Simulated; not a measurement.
Consider interstitial H in K2PbO2 (P-1), charge state +1. All values below come from PBE, PAW (plane waves to 420 eV).

80-site cell at the relaxed PBE lattice, the Γ point alone, smearing 0.01 eV, spin-restricted, no finite-size correction. Static, classical nuclei. Spin-orbit coupling is left out. The charge state is imposed; whether it is stable for some Fermi level was not computed. Sites that were not tried may lie lower.

Image 4 of the converged band (one H atom jumps by itself), 0.089 eV above the start, with the true forces in eV/Å:

```xyz
81
Lattice="14.894 0.014 0.001 7.374 13.468 -0.015 3.480 -0.864 9.519" Properties=species:S:1:pos:R:3:forces:R:3 pbc="T T T"
K      4.502     1.385     4.760   -0.0051    0.0046    0.0050
K      8.138     8.201     4.655   -0.0023   -0.0035    0.0005
K     11.980     1.468     4.716    0.0015   -0.0014   -0.0011
K     15.577     8.209     4.722    0.0002   -0.0032   -0.0095
K     10.166     4.411     4.787    0.0042   -0.0065   -0.0106
K     13.763    11.158     4.802    0.0003   -0.0017   -0.0017
K     17.598     4.426     4.869   -0.0049   -0.0031    0.0055
K     21.238    11.247     4.767   -0.0038    0.0017    0.0028
K      4.797     5.911     1.968   -0.0523   -0.0443   -0.0042
K      8.280    12.809     1.593    0.0019    0.0079   -0.0006
K     12.126     6.067     1.601    0.0161    0.0028   -0.0025
K     15.732    12.813     1.593   -0.0022    0.0021   -0.0024
K     10.006    -0.187     7.930   -0.0029   -0.0021    0.0015
K     13.642     6.564     7.918    0.0240    0.0041   -0.0026
K     17.462    -0.174     7.927    0.0017    0.0060   -0.0027
K     20.887     6.663     7.557   -0.0397   -0.0414    0.0128
K     11.920     2.926     7.948    0.0103   -0.0181   -0.0055
K     15.528     9.741     7.930    0.0080   -0.0046   -0.0006
K     19.365     3.008     7.936    0.0185    0.0208    0.0309
K     22.957     9.739     7.882   -0.0090    0.0157   -0.0070
K      2.771     2.906     1.626   -0.0141    0.0225   -0.0183
K      6.389     9.641     1.614    0.0077    0.0159    0.0183
K     10.221     2.880     1.591    0.0046   -0.0044   -0.0002
K     13.827     9.681     1.566    0.0044   -0.0131   -0.0036
K      6.600     2.708     1.398   -0.0057   -0.0073    0.0002
K     10.234     9.546     1.355    0.0137    0.0073   -0.0013
K     14.057     2.827     1.371    0.0031    0.0072    0.0008
K     17.605     9.596     1.353   -0.0374    0.0077    0.0137
K      8.091     3.042     8.188   -0.0337    0.0005    0.0124
K     11.691     9.818     8.147    0.0026    0.0109   -0.0060
K     15.520     3.085     8.165    0.0161    0.0040   -0.0039
K     19.136     9.906     8.124   -0.0027   -0.0082   -0.0006
Pb     8.413     6.162     1.275    0.0068   -0.0045    0.0162
Pb    12.060    12.945     1.234    0.0022   -0.0035   -0.0019
Pb    15.972     6.403     1.179   -0.0058   -0.0353   -0.0008
Pb    19.533    12.921     1.222    0.0018   -0.0054   -0.0018
Pb     6.208    -0.295     8.300   -0.0009   -0.0021    0.0018
Pb     9.821     6.178     8.324    0.0630   -0.0361   -0.0233
Pb    13.679    -0.323     8.288   -0.0024    0.0018   -0.0007
Pb    17.334     6.457     8.263   -0.0055   -0.0009    0.0090
Pb     6.541     4.310     4.591    0.0007    0.0030    0.0040
Pb    10.140    11.115     4.504   -0.0070   -0.0059    0.0005
Pb    13.989     4.422     4.513   -0.0026   -0.0004    0.0030
Pb    17.574    11.198     4.485    0.0068    0.0037    0.0033
Pb     8.172     1.432     5.042    0.0039    0.0026   -0.0067
Pb    11.749     8.203     5.014   -0.0015   -0.0023    0.0007
Pb    15.598     1.509     5.018   -0.0015   -0.0030    0.0017
Pb    19.206     8.317     4.929    0.0001   -0.0037   -0.0038
O      6.691     5.261     0.103   -0.0130    0.0196   -0.0109
O     10.337    12.122     0.039    0.0011   -0.0061    0.0028
O     14.294     5.449     0.033   -0.0517   -0.0056   -0.0010
O     17.813    12.098     0.028    0.0020   -0.0039    0.0044
O      7.930     0.525     9.498   -0.0003   -0.0044   -0.0044
O     11.407     7.175     9.479   -0.0196   -0.0032   -0.0283
O     15.402     0.499     9.480   -0.0016   -0.0029    0.0008
O     19.050     7.377     9.403    0.0105   -0.0107   -0.0120
O      9.834     2.138     6.208    0.0013    0.0088    0.0039
O     13.417     8.865     6.201   -0.0038   -0.0033    0.0022
O     17.261     2.152     6.231   -0.0085   -0.0088   -0.0091
O     20.894     8.960     6.119    0.0047   -0.0112    0.0049
O      4.854     3.664     3.406    0.0098    0.0031    0.0009
O      8.477    10.469     3.287   -0.0012   -0.0079    0.0004
O     12.319     3.760     3.323   -0.0038   -0.0040    0.0002
O     15.909    10.504     3.319    0.0009    0.0079    0.0033
O      9.975     5.284     0.141   -0.0209    0.0042    0.0044
O     13.624    12.009     0.114    0.0020    0.0013    0.0046
O     17.704     5.679     0.076   -0.1040   -0.1802   -0.0025
O     21.072    11.916     0.106   -0.0044   -0.0085    0.0022
O      4.664     0.692     9.417   -0.0047   -0.0214   -0.0014
O      7.964     6.879     9.465    0.0093    0.0752    0.0264
O     12.117     0.620     9.407   -0.0009    0.0012   -0.0007
O     15.750     7.348     9.384   -0.0089    0.0097    0.0040
O      8.170     3.144     3.553    0.0047    0.0104   -0.0067
O     11.783     9.889     3.518   -0.0004   -0.0002    0.0091
O     15.649     3.215     3.532   -0.0089   -0.0016    0.0061
O     19.244    10.009     3.461    0.0043    0.0003   -0.0029
O      6.503     2.619     6.053    0.0046   -0.0084   -0.0089
O     10.086     9.409     5.998   -0.0020   -0.0067    0.0038
O     13.954     2.729     6.008   -0.0058   -0.0040    0.0040
O     17.574     9.482     5.959    0.0046    0.0031   -0.0032
H      3.834     6.924    -0.012    0.2231    0.2712   -0.0170
```
